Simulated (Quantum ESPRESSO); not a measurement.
How field gradients follow strain in AlP (P6₃mc)

```xyz
4
Lattice="3.8635 0.0000 0.0000 -1.9317 3.3459 0.0000 0.0000 0.0000 6.3414" Properties=species:S:1:pos:R:3 pbc="T T T"
Al     0.0000     2.2306     0.0004
Al     1.9317     1.1153     3.1712
P      0.0000     2.2306     2.3776
P      1.9317     1.1153     5.5483
```
The cell was made here from a computed Materials Project entry: atoms relaxed in the unchanged cell (PBE without dispersion, pw.x of a modified build of Quantum ESPRESSO, symmetry kept). The parent is AlP in P6₃mc; whether this form has been observed was not checked. Stability against distortions was not tested.

The last row's change in full: strained by +2 % along the unique axis and by -1 % across it, atoms relaxed (PBE, pw.x of Quantum ESPRESSO); the other rows go along the same path.

Method: field gradients by a PBE PAW density (pw.x of Quantum ESPRESSO, JTH datasets) with the all-electron reconstruction of Petrilli and co-workers, 20 Ha, k-mesh 7×7×4 through Γ. Values are those of the named site's first atom. Cores are frozen. Against all-electron runs on small test molecules, this scheme's |Vzz| missed by −7 % on Al. P had no test against all-electron runs. Static lattice: thermal averaging is not included.

```
axial strain (%)  Vzz Al (a.u.)  Vzz P (a.u.)
----------------  -------------  ------------
-2                       -0.006        -0.045
0                         0.012         0.036
+2                        0.030         0.118
```

As single numbers, gradients under 0.02 a.u. lie near what cutoff and mesh leave (some 0.003 a.u. in our sweeps); these rows share cutoff and mesh counts, so their differences are steadier.
